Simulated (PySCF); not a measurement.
Gas-phase reaction: Ba + F ⇌ BaF

Computed with PySCF and rigid-rotor harmonic-oscillator thermochemistry at 1 bar. Table values come from the NASA 1993 polynomials. † marks an energy on the PBE0/def2-TZVP geometry and frequencies. MP2 freezes the core. Open shells (unrestricted): F (multiplicity 2), BaF (multiplicity 2); the rest are closed-shell singlets. Spin-orbit splitting is ignored; it lowers the true energy and changes the entropy of F. Ba: scalar-relativistic def2 core potential, no spin-orbit coupling. MP2 isn't extrapolated to the basis-set limit. The table's entry may be an old estimate for BaF (not checked at source).

```
level               ΔH°(298 K), kJ
------------------  --------------
table                       -580.6
MP2/def2-SVP†               -521.9
MP2/def2-TZVPP†                ___
r2SCAN/def2-TZVP†              ___
LDA/def2-TZVP†              -653.4
ωB97M-V/def2-TZVP†             ___
```

Task: What belongs in the gaps?

Result: 
- MP2/def2-TZVPP†, ΔH°(298 K), kJ: -574.4
- r2SCAN/def2-TZVP†, ΔH°(298 K), kJ: -594.0
- ωB97M-V/def2-TZVP†, ΔH°(298 K), kJ: -544.5
